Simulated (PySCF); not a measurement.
Gas-phase reaction: 3 SiH3Cl + 4 SiCl3 + c-Si3H6 ⇌ 5 H3SiSiCl3

Energies from PySCF, thermal terms from the rigid-rotor harmonic-oscillator model, ideal gas at 1 bar. † marks an energy on the PBE0/def2-TZVP geometry and frequencies; other levels use their own. MP2 and CCSD(T) freeze the core. 6-31G* has spherical d functions here. Open shells (unrestricted): SiCl3 (multiplicity 2); the rest are closed-shell singlets. B3LYP is the form with VWN-RPA correlation. c-Si3H6, H3SiSiCl3: computed as isolated molecules; such fragments, hydroxides, amides, oligomers or adducts are transient or little studied in the gas. MP2 isn't extrapolated to the basis-set limit. CCSD(T) isn't extrapolated to the basis-set limit.

```
level               ΔH°(298 K), kJ
------------------  --------------
B3LYP/6-31G*                  -725
CCSD(T)/def2-SVP†             -775
MP2/def2-SVP†                    ?
MP2/def2-TZVPP†               -810
PBE/def2-TZVP†                   ?
PBE0/def2-QZVP†               -738
PBE0/def2-SVP†                -768
LDA/def2-TZVP†                   ?
ωB97X-V/def2-TZVP†               ?
```

Question: Fill in the missing entries.

Answer: 
- MP2/def2-SVP†, ΔH°(298 K), kJ: -787
- PBE/def2-TZVP†, ΔH°(298 K), kJ: -718
- LDA/def2-TZVP†, ΔH°(298 K), kJ: -839
- ωB97X-V/def2-TZVP†, ΔH°(298 K), kJ: -826
